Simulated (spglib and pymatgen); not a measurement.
Space group I4/mmm (No. 139); a = 3.7133 Å, b = 3.7133 Å, c = 9.9198 Å, α = 90.00°, β = 90.00°, γ = 90.00°

| atom | site | symmetry | x | y | z |
|---|---|---|---|---|---|
| Pr | 2a | 4/mmm | 0.0000 | 0.0000 | 0.0000 |
| Ni | 4d | -4m2 | 0.0000 | 0.5000 | 0.2500 |
| B | 4e | 4mm | 0.0000 | 0.0000 | 0.3492 |
| C | 2b | 4/mmm | 0.0000 | 0.0000 | 0.5000 |

In the conventional cell, repeated periodically, the B atom at (0.0000, 0.0000, 0.3492) of the first cell is replaced by Sc; no atom relaxes.

Give the symmetry of the changed crystal and its independent sites.

Tetragonal, point group 4mm (order 8, from 16), Pearson symbol tP12. Geometry alone; nothing is said of energy. Sites in one of the equivalent settings:

Space group P4mm (No. 99); a = 3.7133 Å, b = 3.7133 Å, c = 9.9198 Å, α = 90.00°, β = 90.00°, γ = 90.00°

| atom | site | symmetry | x | y | z |
|---|---|---|---|---|---|
| Pr | 1a | 4mm | 0.0000 | 0.0000 | 0.0000 |
| Ni | 2c | 2mm. | 0.0000 | 0.5000 | 0.2500 |
| B | 1b | 4mm | 0.5000 | 0.5000 | 0.1508 |
| Sc | 1a | 4mm | 0.0000 | 0.0000 | 0.3492 |
| C | 1b | 4mm | 0.5000 | 0.5000 | 0.0000 |
| Pr | 1b | 4mm | 0.5000 | 0.5000 | 0.5000 |
| Ni | 2c | 2mm. | 0.0000 | 0.5000 | 0.7500 |
| B | 1a | 4mm | 0.0000 | 0.0000 | 0.6508 |
| B | 1b | 4mm | 0.5000 | 0.5000 | 0.8492 |
| C | 1a | 4mm | 0.0000 | 0.0000 | 0.5000 |

Coordinates from mp-6140 of the Materials Project (computed, not measured). Analysis: spglib and pymatgen, 0.01 Å.
